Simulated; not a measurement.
A set of related cells and their band gap.

Cell A: SnS (Pnma), 32 atoms in the cell, the relaxed perfect crystal repeated, atoms not moved again, k-point mesh 2×3×3 on the run's own vectors.

Cell B: a supercell of 32 sites of SnS (Pnma) with one empty Sn site amid 3 S; Sn off the lattice sites (3 S at 2.58–2.87 Å and 1 Sn at 2.91 Å); the closest two of these centres are 4.1 Å apart; atoms over 4.5 Å from these centres sit 0.17 Å off their sites on average, so the host itself has distorted; spin state with PBE: run without spin, k-point mesh 2×3×3.
```yaml
crystal:
  lattice:
    - [11.14679, 0.00000, 0.00000]
    - [0.00000, 7.99442, 0.00000]
    - [0.00000, 0.00000, 8.53452]
  atoms:
    - { symbol: Sn, position: [0.64323, 0.12306, 0.20592] }
    - { symbol: Sn, position: [0.35341, 0.37500, 0.20545] }
    - { symbol: S, position: [0.74791, 0.37500, 0.52362] }
    - { symbol: Sn, position: [0.12036, 0.11237, 0.04084] }
    - { symbol: S, position: [0.36085, 0.12891, 0.00232] }
    - { symbol: Sn, position: [0.52002, 0.37500, 0.46796] }
    - { symbol: S, position: [0.13433, 0.37500, 0.25719] }
    - { symbol: S, position: [0.86761, 0.12207, 0.24005] }
    - { symbol: Sn, position: [0.65904, 0.13099, 0.71158] }
    - { symbol: Sn, position: [0.38042, 0.37500, 0.79127] }
    - { symbol: Sn, position: [0.89282, 0.37500, 0.96718] }
    - { symbol: Sn, position: [0.10888, 0.12751, 0.55059] }
    - { symbol: S, position: [0.34840, 0.11037, 0.50855] }
    - { symbol: S, position: [0.65584, 0.37500, 0.99437] }
    - { symbol: S, position: [0.14990, 0.37500, 0.75864] }
    - { symbol: S, position: [0.88003, 0.11296, 0.76814] }
    - { symbol: Sn, position: [0.64323, 0.62694, 0.20592] }
    - { symbol: Sn, position: [0.39048, 0.87500, 0.29348] }
    - { symbol: Sn, position: [0.88804, 0.87500, 0.44075] }
    - { symbol: Sn, position: [0.12036, 0.63763, 0.04084] }
    - { symbol: S, position: [0.36085, 0.62109, 0.00232] }
    - { symbol: S, position: [0.65864, 0.87500, 0.49811] }
    - { symbol: S, position: [0.15850, 0.87500, 0.25393] }
    - { symbol: S, position: [0.86761, 0.62793, 0.24005] }
    - { symbol: Sn, position: [0.65904, 0.61901, 0.71158] }
    - { symbol: Sn, position: [0.39040, 0.87500, 0.74057] }
    - { symbol: Sn, position: [0.89142, 0.87500, 0.98978] }
    - { symbol: Sn, position: [0.10888, 0.62249, 0.55059] }
    - { symbol: S, position: [0.34840, 0.63963, 0.50855] }
    - { symbol: S, position: [0.65382, 0.87500, 0.00105] }
    - { symbol: S, position: [0.15724, 0.87500, 0.76067] }
    - { symbol: S, position: [0.88003, 0.63704, 0.76814] }
```

Plane-wave PAW calculations with the program, its default PAW set, cutoff 500 eV. The structures are at rest with PBE+D3(BJ), within the held lattices; other levels are single points on them. Neutral cells; Fermi-Dirac smearing of at most 0.05 eV in the solids, energies taken to zero width. The lattices are those relaxed with PBE+D3(BJ), so at other levels the solids can be strained. Larger cells are relaxed on a coarser mesh till forces fall under 0.03 eV/Å, which some starts already meet. No structure search was made; lower ones may exist. The runs are scalar-relativistic, without spin-orbit coupling. No correction for cell size. A dispersion term ran beside these levels; it doesn't touch the electrons. Gaps are highest filled to lowest empty Kohn-Sham level on the run's k-point mesh, states of defects and surfaces included; edges off the mesh make the true gap smaller, and under 0.08 eV counts as none; a gap is called direct where the least direct separation is within 0.02 eV of it.

### Question
What does r2SCAN give for the band gap of each cell (eV)?

### Answer
| system | r2SCAN |
|---|---|
| A | 0.96 |
| B | 0.78 |

With r2SCAN the value of A exceeds that of B by 0.18 eV.
